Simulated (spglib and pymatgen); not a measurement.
Space group F-43m (No. 216); a = 6.8923 Å, b = 6.8923 Å, c = 6.8923 Å, α = 90.00°, β = 90.00°, γ = 90.00°

```tsv
atom	site	symmetry	x	y	z
Er	4a	-43m	0.0000	0.0000	0.0000
Mn	4d	-43m	0.7500	0.7500	0.7500
Ni	16e	.3m	0.3758	0.3758	0.3758
```

List all atoms of the conventional cell.

24 atoms, in fractional coordinates:

| atom | x | y | z |
|---|---|---|---|
| Er | 0.0000 | 0.0000 | 0.0000 |
| Er | 0.0000 | 0.5000 | 0.5000 |
| Er | 0.5000 | 0.0000 | 0.5000 |
| Er | 0.5000 | 0.5000 | 0.0000 |
| Mn | 0.2500 | 0.2500 | 0.7500 |
| Mn | 0.2500 | 0.7500 | 0.2500 |
| Mn | 0.7500 | 0.2500 | 0.2500 |
| Mn | 0.7500 | 0.7500 | 0.7500 |
| Ni | 0.1242 | 0.1242 | 0.3758 |
| Ni | 0.1242 | 0.3758 | 0.1242 |
| Ni | 0.1242 | 0.6242 | 0.8758 |
| Ni | 0.1242 | 0.8758 | 0.6242 |
| Ni | 0.3758 | 0.1242 | 0.1242 |
| Ni | 0.3758 | 0.3758 | 0.3758 |
| Ni | 0.3758 | 0.6242 | 0.6242 |
| Ni | 0.3758 | 0.8758 | 0.8758 |
| Ni | 0.6242 | 0.1242 | 0.8758 |
| Ni | 0.6242 | 0.3758 | 0.6242 |
| Ni | 0.6242 | 0.6242 | 0.3758 |
| Ni | 0.6242 | 0.8758 | 0.1242 |
| Ni | 0.8758 | 0.1242 | 0.6242 |
| Ni | 0.8758 | 0.3758 | 0.8758 |
| Ni | 0.8758 | 0.6242 | 0.1242 |
| Ni | 0.8758 | 0.8758 | 0.3758 |

Coordinates from mp-1077334 of the Materials Project (computed, not measured). (spglib and pymatgen; tolerance 0.01 Å.)
